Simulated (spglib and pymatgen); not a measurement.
Simulated powder pattern, Fe Kα, λ = 1.93735 Å (kinematic, ideal powder, no thermal factors, no anomalous dispersion; the 14 strongest lines at most, above 1 %, up to 2θ = 90°):

```
2θ (°)  I/Imax (%)
------  ----------
22.95           85
28.03          100
32.82           26
40.43           54
43.58           22
43.69           48
52.41           17
55.61           36
57.94           16
58.41           23
68.21           25
75.62           14
75.87           14
82.31           18
```

**Question.** Which structure gives this pattern?
(A) Li2BiO3, Cmmm (No. 65), a = 4.3872 Å, b = 9.7401 Å, c = 3.4287 Å, α = β = γ = 90.00°
(B) Li3ClO, Pm-3m (No. 221), a = b = c = 3.9083 Å, α = β = γ = 90.00°
(C) Li2HfO3, C2/m (No. 12), a = 9.4934 Å, b = 4.1336 Å, c = 3.1454 Å, α = γ = 90.00°, β = 101.34°
(D) Ti3(BiO3)4, Aea2 (No. 41), a = 33.5080 Å, b = 5.5156 Å, c = 5.4283 Å, α = β = γ = 90.00°

**Answer.** A, Li2BiO3, Cmmm (No. 65), a = 4.3872 Å, b = 9.7401 Å, c = 3.4287 Å, α = β = γ = 90.00°

Other candidates: Ti3(BiO3)4, DFT-relaxed, Materials Project mp-622198; Li2HfO3, DFT-relaxed, Materials Project mp-770997; Li3ClO, DFT-relaxed, Materials Project mp-985585.

The structure is the DFT-relaxed one (GGA, GGA+U or r2SCAN) of Materials Project entry mp-753162. Analysis: spglib and pymatgen, 0.01 Å.
